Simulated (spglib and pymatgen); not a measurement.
# Y7Rh3 structure problem

This cell was written in a non-standard basis with a shifted origin.

```cif
data_Rh6Y14
_chemical_formula_sum 'Rh6 Y14'
_space_group_name_H-M_alt 'P 1'
_space_group_IT_number 1
_cell_length_a 11.62926
_cell_length_b 9.81422
_cell_length_c 9.81422
_cell_angle_alpha 120.000
_cell_angle_beta 65.041
_cell_angle_gamma 147.557
loop_
_space_group_symop_operation_xyz
  'x, y, z'
loop_
_atom_site_label
_atom_site_type_symbol
_atom_site_fract_x
_atom_site_fract_y
_atom_site_fract_z
_atom_site_occupancy
Rh1 Rh 0.40641 0.60862 0.13048 1
Rh2 Rh 0.90641 0.29793 0.50909 1
Rh3 Rh 0.40641 0.60862 0.69839 1
Rh4 Rh 0.40641 0.04071 0.13048 1
Rh5 Rh 0.90641 0.73001 0.94117 1
Rh6 Rh 0.90641 0.73001 0.50909 1
Y1 Y 0.66916 0.14041 0.23647 1
Y2 Y 0.98407 0.12106 0.19570 1
Y3 Y 0.16916 0.09876 0.77813 1
Y4 Y 0.98407 0.12106 0.56794 1
Y5 Y 0.16916 0.72372 0.40309 1
Y6 Y 0.48407 0.37290 0.44386 1
Y7 Y 0.66916 0.14041 0.86144 1
Y8 Y 0.98407 0.74882 0.19570 1
Y9 Y 0.16916 0.72372 0.77813 1
Y10 Y 0.18915 0.53539 0.98645 1
Y11 Y 0.48407 0.37290 0.07162 1
Y12 Y 0.68915 0.36872 0.65312 1
Y13 Y 0.48407 0.74514 0.44386 1
Y14 Y 0.66916 0.76538 0.86144 1
```

Q: What is the symmetry of this crystal? Give space group, standard cell and sites.

A: Hexagonal, point group 6mm, Pearson symbol hP20; the primitive cell holds 20 atoms. Sites, in one of the equivalent choices of origin:

Space group P6₃mc (No. 186); a = 9.8142 Å, b = 9.8142 Å, c = 6.2386 Å, α = 90.00°, β = 90.00°, γ = 120.00°

```json
[
 {"atom": "Y", "site": "2b", "symmetry": "3m.", "x": "0.3333", "y": "0.6667", "z": "0.4616"},
 {"atom": "Y", "site": "6c", "symmetry": ".m.", "x": "0.1241", "y": "0.2482", "z": "0.2566"},
 {"atom": "Y", "site": "6c", "symmetry": ".m.", "x": "0.5417", "y": "0.0833", "z": "0.4416"},
 {"atom": "Rh", "site": "6c", "symmetry": ".m.", "x": "0.3786", "y": "0.1893", "z": "0.1789"}
]
```

Structure: Materials Project mp-1189474, relaxed with DFT. By spglib and pymatgen, symprec 0.01 Å.
